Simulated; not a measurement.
# SrAgB in the AlB2 type: Migdal–Eliashberg transition temperature, part 3 of 3

Aim: the phonon-mediated transition temperature of SrAgB in the AlB2 type at ambient pressure, over a range of μ*. The cell shown first is a relaxed one, from steps not shown here.

DFT PBE, scalar-relativistic, plane waves, PAW; PAW set soft_1.

So far, log mean phonon energy ħω_log (meV): step 2 (electron–phonon run: q 3×3×2, k 6×6×6, scattering 12×12×8) 14.6; step 3 (scattering mesh 18×18×12) 14.5.

The structure was built from a prototype and need not be the compound's stable phase.

## (4) Coupling and resistivity: q 3×3×2, k 9×9×6, scattering 12×12×12

The next rung changes the k mesh of the density and its response; the scattering mesh, which samples the Fermi surface.

input.yaml

```yaml
crystal:
  lattice:
    - [4.0189859024, -2.6054e-06, 0.0]
    - [-2.0094906949, 3.4805451916, 0.0]
    - [0.0, 0.0, 4.510162054]
  atoms:
    - { symbol: Sr, position: [0.0, 0.0, 0.0] }
    - { symbol: B, position: [0.3333333333, 0.6666666667, 0.5] }
    - { symbol: Ag, position: [0.6666666667, 0.3333333333, 0.5] }
kpoints:
  mp_grid: { grid: [9, 9, 6] }
hamiltonian:
  xc: pbe
  pseudopotentials: { kind: paw, paw: { folder: soft_1 } }
scf:
  occupations: { method: methfessel_paxton, width: 0.2 }
output:
  eigenvalues: true
phonons:
  method: dfpt
  qmesh: [3, 3, 2]
  temperatures: { t_max: 1000, t_step: 50 }
  qpath:
    path:
      - [[0.0, 0.0, 0.0], [0.5, 0.0, 0.0], [0.33333333, 0.33333333, 0.0], [0.0, 0.0, 0.0], [0.0, 0.0, 0.5], [0.5, 0.0, 0.5], [0.33333333, 0.33333333, 0.5], [0.0, 0.0, 0.5]]
      - [[0.5, 0.0, 0.5], [0.5, 0.0, 0.0]]
      - [[0.33333333, 0.33333333, 0.5], [0.33333333, 0.33333333, 0.0]]
    npoints: 10
  electrical_resistivity:
    mesh: [12, 12, 12]
    temperatures: [20.0, 50.0, 77.0, 100.0, 150.0, 200.0, 300.0, 400.0, 600.0, 800.0]
  superconductivity: { mesh: [12, 12, 12] }
```

Run with:

```
$ dft run input.yaml --threads 4 --pin off --max-ram 12288MiB --backend cpu --events-out ev --progress --plain --runs-dir out
```

Numbers of over 12 decimals in the logs are rounded to 6 here.

Output:

```text
[...]
Crystal: 3 atoms, lattice volume = 63.089 Å³
Basis set: ecut = 420 eV, 1239 PW (Γ), exchange–correlation on 54×54×64 points (8 copies of the dense FFT grid, shifted against one another)
Bands: 20, of which v1, the nominal top of the filled ones, is band 16 counted from 1 (15 counted from 0)
Symmetry: 12 space group operations
k-points: 48 of 486 (time reversal used)
[...]
SCF iter   1: F=—  HF=-11294.828177 eV  |F-HF|=—  |Δ(HF+E_count)|=         —  Δρ=1.93e-1  dr2=3.50e1  ethr=3.10e-3  ⟨swp⟩=6.8  Hψ=5650  notcnv=0
[...]
SCF iter  12: F=-11289.697819 eV  HF=-11289.697819 eV  |F-HF|=1.82e-12  |Δ(HF+E_count)|=  2.55e-11  S|Δr|=    0.00e0  Δρ=1.02e-7  dr2=6.39e-12  ethr=1.00e-12  ⟨swp⟩=8.6  Hψ=5696  notcnv=0
SCF 1 converged in 12 iterations: F = -11289.697819 eV  dr2 = 6.39e-12
[...]
SCF iter   5: F=-11289.697819 eV  HF=-11289.697819 eV  |F-HF|=1.27e-11  |Δ(HF+E_count)|=  5.46e-12  S|Δr|=    0.00e0  Δρ=1.08e-7  dr2=7.74e-12  ethr=1.00e-12  ⟨swp⟩=2.4  Hψ=2649  notcnv=0
SCF 2 converged in 5 iterations: F = -11289.697819 eV  dr2 = 7.74e-12
[...]
SCF iter   1: F=—  HF=-11294.828177 eV  |F-HF|=—  |Δ(HF+E_count)|=         —  Δρ=1.93e-1  dr2=3.50e1  ethr=3.10e-3  ⟨swp⟩=6.8  Hψ=5650  notcnv=0
[...]
SCF iter  12: F=-11289.697819 eV  HF=-11289.697819 eV  |F-HF|=0.00e0  |Δ(HF+E_count)|=  2.55e-11  S|Δr|=    0.00e0  Δρ=1.02e-7  dr2=6.48e-12  ethr=1.00e-12  ⟨swp⟩=3.2  Hψ=2518  notcnv=0
SCF 3 converged in 12 iterations: F = -11289.697819 eV  dr2 = 6.48e-12
[...]
SCF converged after 12 iterations
[...]
Free energy (F): -11289.697819 eV
[...]
Internal energy: -11289.694407 eV  (E = F + TS)
E sigma→0 (E₀):  -11289.696966 eV
Entropy (-TS):   -0.003412 eV (-1.137 meV/atom)
Fermi energy:    10.123598 eV
[...]
--- Band table (eV; the first three rows and the last of 48) ---
  k-point 0: bands = [... 12 lower, 5.2363, 5.2363, 10.0217, 11.5609, 11.8023, 11.8023, 13.5384, 15.2721]
  k-point 1: bands = [... 12 lower, 5.2306, 5.2306, 9.0504, 11.9802, 11.9802, 12.3356, 13.7987, 14.6943]
  k-point 2: bands = [... 12 lower, 5.2152, 5.3718, 7.7021, 12.4540, 12.4540, 13.2134, 14.1643, 14.1643]
  k-point 47: bands = [... 12 lower, 5.1382, 6.7513, 6.9878, 8.9217, 10.0270, 10.9593, 15.8374, 15.9265]
[...]
ASR residual: 9.835e-5 → 0.000e0 eV/Å²; symmetrization residual: 3.416e-7 eV/Å²
  ASR residual per site (eV/Å²): 9.83e-5 1.53e-5 4.63e-5
  Γ frequencies (cm⁻¹): 0.00 0.00 0.00 110.30 110.30 133.44 200.14 305.36 305.36
--- Phonons (arbitrary-q DFPT): 6 irreducible q on the 3×3×2 mesh ---
[...]
interpolated dispersion: 93 rows × 9 modes
[...]
--- Electrical resistivity: potentials and phonons of a 3×3×2 supercell ---
[...]
at the Fermi level of each mesh (of a tensor a third of its trace):
[...]
12×12×12                     1.3603              5.2392    1.0461    1.2095          15.199
          6×6×6                     1.1101              5.1429    0.8178    0.9539          16.482
          3×3×3                     0.9951              3.5354    0.6003    0.7677          15.675
  resistivity on the deck's mesh, µΩ·cm:
[...]
20.00     2.3834e-1              no     1.8609e-1     1.8609e-1     3.4286e-1       3.9057e-1         2.6354e-1
     50.00      3.5327e0              no      2.3307e0      2.3307e0      5.9367e0        4.4769e0          3.5775e0
     77.00      9.3455e0              no      5.6827e0      5.6827e0      1.6671e1        1.0789e1          9.2451e0
    100.00      1.5133e1              no      8.9364e0      8.9364e0      2.7526e1        1.6823e1          1.4815e1
    150.00      2.8199e1              no      1.6356e1      1.6356e1      5.1884e1        3.0345e1          2.7398e1
    200.00      4.1037e1              no      2.3731e1      2.3731e1      7.5650e1        4.3710e1          3.9816e1
    300.00      6.5745e1              no      3.7967e1      3.7967e1      1.2130e2        6.9671e1          6.3806e1
    400.00      8.9524e1              no      5.1645e1      5.1645e1      1.6528e2        9.4799e1          8.6966e1
    600.00      1.3461e2              no      7.7522e1      7.7522e1      2.4880e2        1.4266e2          1.3105e2
    800.00      1.7645e2              no      1.0133e2      1.0133e2      3.2669e2        1.8753e2          1.7216e2
[...]
vibrations of 18 cells: unjudged by the run; compare a larger repeat
[...]
--- Superconductivity: potentials and phonons of a 3×3×2 supercell ---
           mesh         λ    ħω_log (meV)  μ* declared at (meV)
       12×12×12    1.0461          15.199               20.768
          6×6×6    0.8178          16.482               21.328
          3×3×3    0.6003          15.675               21.445
  λ by the species' shares of the modes' patterns: Sr 0.2331, B 0.5415, Ag 0.2715
[...]
0.08     14.334        15.577        15.078        15.101        15.981        15.913         15.931
      0.10     13.138        14.165        13.431        13.452        14.349        14.294         14.307
      0.12     11.961        12.810        11.881        11.900        12.807        12.766         12.773
      0.13     11.381        12.152        11.142        11.160        12.071        12.037         12.041
      0.14     10.807        11.507        10.429        10.446        11.359        11.330         11.332
      0.16      9.681        10.257         9.078         9.095        10.006         9.989          9.985
      0.20      7.537         7.920         6.685         6.700         7.589         7.592          7.578
[...]
vibrations of 18 cells: unjudged by the run; compare a larger repeat
[...]
```

Elapsed: 6.1 min, on 4 threads of Intel Xeon Platinum 8488C (Sapphire Rapids), shared host; peak memory 3.8 GiB.

Numbers from this step:

* zero point energy: 0.08488 eV/cell
* highest frequency, solved or plainly interpolated: 338.0 cm⁻¹
* Debye temperature (second moment): 330 K
* resistivity at 300 K: 65.75 μΩ cm, mean of the axes
* coupling constant λ: 1.046
* density of states at the Fermi level: 1.36 states/eV a spin and cell
* log mean phonon energy ħω_log: 15.2 meV
* transport coupling constant λ_tr: 1.294, 1.294, 1.04 (xx, yy, zz)
* Drude plasma energy: 6.037, 6.037, 3.076 eV (xx, yy, zz)
* resistivity times mean free path: 8.832, 8.832, 15.73 × 10⁻¹⁶ Ω m² (xx, yy, zz)
* second-moment phonon energy ħω₂: 20.77 meV

Transition temperatures:

```csv
μ*,McMillan Tc (K),Allen–Dynes Tc (K),isotropic Fermi-surface Tc (K),isotropic full bandwidth Tc (K),anisotropic Fermi-surface Tc (K),anisotropic full bandwidth Tc (K),anisotropic narrow window Tc (K)
0.08,14.3,15.6,15.1,15.1,16,15.9,15.9
0.1,13.1,14.2,13.4,13.5,14.3,14.3,14.3
0.12,12,12.8,11.9,11.9,12.8,12.8,12.8
0.13,11.4,12.2,11.1,11.2,12.1,12,12
0.14,10.8,11.5,10.4,10.4,11.4,11.3,11.3
0.16,9.68,10.3,9.08,9.09,10,9.99,9.98
0.2,7.54,7.92,6.68,6.7,7.59,7.59,7.58
```

The Eliashberg function α²F has structure finer than the step of the table below, so its rows give means over 2 meV, whole bins alone (the curve runs from 0.165 to 42.1 meV). Peaks (meV: height): α²F 12.0: 0.277, 17.0: 1.28, 19.3: 0.941, 36.8: 1.44; α²F tr 12.0: 0.290, 17.0: 1.48, 19.3: 1.12, 36.8: 1.38, 41.4: 0.468.

Table of Eliashberg function α²F by phonon energy; means over each step:

```csv
phonon energy (meV),α²F,α²F tr
2,0.00761,0.00393
4,0.0476,0.0481
6,0.113,0.137
8,0.156,0.192
10,0.142,0.169
12,0.186,0.211
14,0.169,0.194
16,0.509,0.604
18,0.772,0.909
20,0.584,0.675
22,0.255,0.279
24,0.137,0.147
26,0.0373,0.0423
28,1.8e-4,1.8e-4
30,3.9e-6,3.9e-6
32,0.0265,0.0344
34,0.0941,0.123
36,0.689,0.758
38,0.486,0.553
40,0.210,0.266
```

The Eliashberg function α²F has structure finer than the step of the table below, so its rows give means over 2 meV, whole bins alone (the curve runs from 0.165 to 42.1 meV). Peaks (meV: height): α²F 12.0: 0.277, 17.0: 1.28, 19.3: 0.941, 36.8: 1.44; Sr 7.8: 0.0828, 10.4: 0.0924, 14.0: 0.186, 17.3: 0.248; B 17.0: 0.914, 19.3: 0.827, 36.8: 1.38; Ag 7.8: 0.110, 10.4: 0.137, 12.0: 0.198, 17.0: 0.147.

Table of Eliashberg function α²F by phonon energy; means over each step:

```csv
phonon energy (meV),α²F,Sr,B,Ag
2,0.00761,0.00320,3.9e-4,0.00404
4,0.0476,0.0191,0.00184,0.0267
6,0.113,0.0460,0.00337,0.0635
8,0.156,0.0641,0.00398,0.0879
10,0.142,0.0585,0.00296,0.0809
12,0.186,0.0600,0.00473,0.121
14,0.169,0.107,0.00463,0.0570
16,0.509,0.144,0.262,0.103
18,0.772,0.130,0.551,0.0909
20,0.584,0.0275,0.521,0.0356
22,0.255,0.00394,0.233,0.0176
24,0.137,0.00124,0.127,0.00872
26,0.0373,1.4e-4,0.0362,9.7e-4
28,1.8e-4,0,1.7e-4,5.4e-6
30,3.9e-6,0,3.9e-6,0
32,0.0265,3.5e-4,0.0261,7.2e-5
34,0.0941,8.0e-4,0.0927,5.9e-4
36,0.689,0.00305,0.665,0.0205
38,0.486,0.00194,0.469,0.0147
40,0.210,6.1e-4,0.202,0.00790
```

Anisotropic full-bandwidth solution, weighted at the Fermi level. Gaps:

| mu* | T (K) | mean gap (meV) | 5 % (meV) | 95 % (meV) | mean Z |
| --- | --- | --- | --- | --- | --- |
| 0.1 | 3.57 | 2.33 | 1.84 | 3.03 | 1.99 |
| 0.1 | 7.15 | 2.23 | 1.77 | 2.9 | 1.99 |
| 0.1 | 10.7 | 1.81 | 1.45 | 2.36 | 2.01 |
| 0.1 | 12.9 | 1.23 | 0.987 | 1.6 | 2.03 |
| 0.13 | 3.01 | 1.92 | 1.48 | 2.54 | 2 |
| 0.13 | 6.02 | 1.83 | 1.42 | 2.43 | 2 |
| 0.13 | 9.03 | 1.49 | 1.16 | 1.97 | 2.02 |
| 0.13 | 10.8 | 1.01 | 0.794 | 1.34 | 2.03 |
| 0.16 | 2.5 | 1.56 | 1.17 | 2.1 | 2.01 |
| 0.16 | 4.99 | 1.49 | 1.12 | 2 | 2.01 |
| 0.16 | 7.49 | 1.2 | 0.918 | 1.62 | 2.02 |
| 0.16 | 8.99 | 0.816 | 0.627 | 1.1 | 2.03 |

The dTc/da2F by phonon energy:

```
phonon energy (meV)  dTc/da2F (K/meV)
                  2              1.79
                  4              2.85
                  6              3.25
                  8              3.30
                 10              3.21
                 12              3.05
                 14              2.89
                 16              2.72
                 18              2.56
                 20              2.41
                 22              2.27
                 24              2.14
                 26              2.02
                 28              1.92
                 30              1.82
                 32              1.73
                 34              1.64
                 36              1.57
                 38              1.49
                 40              1.42
                 42              1.36
```

Table of share of the Fermi-level states by lambda of a state:

```csv
lambda of a state,share of the Fermi-level states
0.598,0.0084
0.655,0.0015
0.713,0.111
0.771,0.0442
0.829,0
0.887,0.102
0.944,0.0844
1.000,0.174
1.060,0.0636
1.120,0.215
1.180,0.0882
1.230,0.0081
1.290,0.0032
1.350,0.004
1.410,1.0e-4
1.460,0.0012
1.520,0.0156
1.580,0.032
1.640,0.0078
1.700,0.0142
1.750,0.0066
1.810,0.0113
1.870,1.0e-4
1.930,0.0034
```

## (5) Outcome

* meshes: q 3×3×2, k 9×9×6, scattering 12×12×12
* coupling constant λ: 1.05
* log mean phonon energy ħω_log: 15.2 meV
* Allen–Dynes Tc at μ* = 0.1: 14.2 K
* Allen–Dynes Tc at μ* = 0.13: 12.2 K
* anisotropic Eliashberg Tc at μ* = 0.1: 14.3 K
* anisotropic Eliashberg Tc at μ* = 0.13: 12 K

In the last run (PBE, q 3×3×2, k 9×9×6, scattering 12×12×12), with λ = 1.0 and ħω_log = 15.2 meV, Tc at μ* = 0.13 is 11 K by McMillan's formula, 12 K by Allen and Dynes's and 12 K by the anisotropic Eliashberg equations. Raising μ* from 0.10 to 0.16 lowers the Allen–Dynes value from 14 to 10 K. The mean gap at a quarter of Tc gives 2Δ/k_B Tc = 3.71, against 3.53 in weak-coupling theory. The gap spreads from 1.5 to 2.5 meV over nine tenths of the Fermi surface. By the run's own test λ is not converged in the fine mesh: it moves by 22 % between the two finest. The run's transport test calls it not converged in the mesh; ρ(300 K) moves by 18 % in the component that moves most. Over the runs, λ takes the values 1.13, 1.11 and 1.05, in the order shown. The structure is a hand-built model. The compound is a prototype filled by a generator; whether it can be made, and whether it orders so, was not tested. μ* is a typed number, phonons are harmonic, and spin fluctuations are left out; at μ* = 0.13 McMillan's formula turns 1 % in λ into about 1.7 % in Tc.

[Logs are printed without paths, hosts, clocks, repeated set-up lines and the standing remarks that a program may print on its own settings, such as how far it seeks lower states.]

[Hosts, paths, dates, database ids (printed as entryN), source tags and the programs' standing remarks are cut or masked in the printed files.]
